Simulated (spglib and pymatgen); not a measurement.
```yaml
crystal:
  lattice:
    - [0.00000, 2.28456, 2.28456]
    - [2.28456, 0.00000, 2.28456]
    - [2.28456, 2.28456, 0.00000]
  atoms:
    - { symbol: Nb, position: [0.00000, 0.00000, 0.00000] }
    - { symbol: H, position: [0.25000, 0.25000, 0.25000] }
    - { symbol: H, position: [0.75000, 0.75000, 0.75000] }
```

Problem. Give the reciprocal lattice vectors (with 2π) and the volume of the Brillouin zone.

Solution. rows in 1/Å:
```
-1.3751   1.3751   1.3751
 1.3751  -1.3751   1.3751
 1.3751   1.3751  -1.3751
```

Zone volume 10.40 Å⁻³.

Problem. How many irreducible k-points remain of a Γ-centred 16×16×16 mesh, with time reversal?

Solution. 145 of 4096.

The structure is the DFT-relaxed one (GGA, GGA+U or r2SCAN) of Materials Project entry mp-24154. Worked out with spglib and pymatgen to 0.01 Å.
